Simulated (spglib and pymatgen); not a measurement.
**Cu2GeTe3: one structure**

An unreduced description of a crystal follows.

```xyz
12
Lattice="3.6564 6.3396 0.0000 -3.6564 6.3396 0.0000 -2.4367 12.6792 6.9310" Properties=species:S:1:pos:R:3 pbc="T T T"
Cu    -2.0703    14.1334     5.7885
Cu    -0.7710    16.2311     2.3309
Cu    -1.9893    22.5733     5.7964
Cu    -0.8519    11.9918     2.3230
Ge    -0.7562     7.8152     2.4281
Ge    -1.9746    18.3100     5.8935
Te     0.5182    18.3381     6.6925
Te    -3.2683    16.1903     6.7212
Te    -1.9198    14.1268     3.2271
Te    -3.2950    20.5361     6.6438
Te     1.5797    11.9287     3.1783
Te    -2.0500     9.9349     3.2557
```

Q: Find the space group, the conventional cell and the occupied Wyckoff positions.

A: Monoclinic, point group m, Pearson symbol mS24; the primitive cell holds 12 atoms. Sites, in one of the equivalent choices of origin:

Space group Cc (No. 9); a = 7.313 Å, b = 12.679 Å, c = 7.347 Å, α = 90.00°, β = 109.37°, γ = 90.00°

```json
[
 {"atom": "Cu", "site": "4a", "symmetry": "1", "x": "0.4266", "y": "0.4156", "z": "0.0055"},
 {"atom": "Cu", "site": "4a", "symmetry": "1", "x": "0.4151", "y": "0.2501", "z": "0.5043"},
 {"atom": "Ge", "site": "4a", "symmetry": "1", "x": "0.4084", "y": "0.0861", "z": "0.9903"},
 {"atom": "Te", "site": "4a", "symmetry": "1", "x": "0.0291", "y": "0.0839", "z": "0.8750"},
 {"atom": "Te", "site": "4a", "symmetry": "1", "x": "0.0456", "y": "0.2467", "z": "0.3709"},
 {"atom": "Te", "site": "4a", "symmetry": "1", "x": "0.0529", "y": "0.5894", "z": "0.3821"}
]
```

Coordinates from mp-674953 of the Materials Project (computed, not measured). Worked out with spglib and pymatgen to 0.01 Å.
